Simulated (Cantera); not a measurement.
Source: NASA polynomial tables (part measured, part estimated), evaluated in Cantera. Values are per mole of reaction as written; species without (g) are pure solids or liquids, kept so even where they would boil at 1 bar.

Task: Between 473 and 1273 K, where is each reaction favourable under standard conditions?
- SF4(g) + 2 K(g) = K2S + 4 F(g)
- SF6(g) + 3 K2S = 2 S2(g) + 6 KF
- S2(g) + 4 KF = 2 K2S + 2 F2(g)

Result: 
- SF4(g) + 2 K(g) = K2S + 4 F(g): ΔG° is 463 kJ at 473 K and 326 kJ at 1273 K; it stays positive (K < 1). ΔH° is 592 kJ and ΔS° 209 J/K at 1273 K.
- SF6(g) + 3 K2S = 2 S2(g) + 6 KF: ΔG° is -910 kJ at 473 K and -1110 kJ at 1273 K; it stays negative (K > 1). ΔH° is -719 kJ and ΔS° 308 J/K at 1273 K.
- S2(g) + 4 KF = 2 K2S + 2 F2(g): ΔG° is 1327 kJ at 473 K and 1234 kJ at 1273 K; it stays positive (K < 1). ΔH° is 1327 kJ and ΔS° 73 J/K at 1273 K.
